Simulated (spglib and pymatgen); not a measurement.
CrAuS2 structure problem

```
CrAuS2
1.0
    1.77062     1.02227     7.10803
   -1.77062     1.02227     7.10803
    0.00000    -2.04454     7.10803
Cr S Au
1 2 1
Cartesian
  0.00000   0.00000  10.66205
  0.00000   0.00000  19.02783
  0.00000   0.00000   2.29626
  1.77062   1.02227   7.10803
```

Question: Give the reciprocal lattice vectors (with 2π) and the volume of the Brillouin zone.

Answer: rows in 1/Å:
```
 1.7743   1.0244   0.2947
-1.7743   1.0244   0.2947
 0.0000  -2.0488   0.2947
```

Zone volume 3.213 Å⁻³.

Question: Reduce the Γ-centred 7×7×7 Monkhorst–Pack mesh by symmetry and time reversal: how many points are left?

Answer: 44 of 343.

Question: Give a standard band path and its points in this reciprocal basis.

Answer: This is not unique; one that fits is the path of Hinuma et al. (seekpath, lattice type hR1): Γ–T, T–H_2, H_0–L, L–Γ, Γ–S_0, S_2–F, F–Γ.

| point | k1 | k2 | k3 |
|---|---|---|---|
| Γ | 0.0000 | 0.0000 | 0.0000 |
| T | 0.5000 | 0.5000 | 0.5000 |
| H_2 | 0.8195 | 0.1805 | 0.5000 |
| H_0 | 0.5000 | -0.1805 | 0.1805 |
| L | 0.5000 | 0.0000 | 0.0000 |
| S_0 | 0.3402 | -0.3402 | 0.0000 |
| S_2 | 0.6598 | 0.0000 | 0.3402 |
| F | 0.5000 | 0.0000 | 0.5000 |

Structure: Materials Project mp-7113, relaxed with DFT. (spglib and pymatgen; tolerance 0.01 Å.)
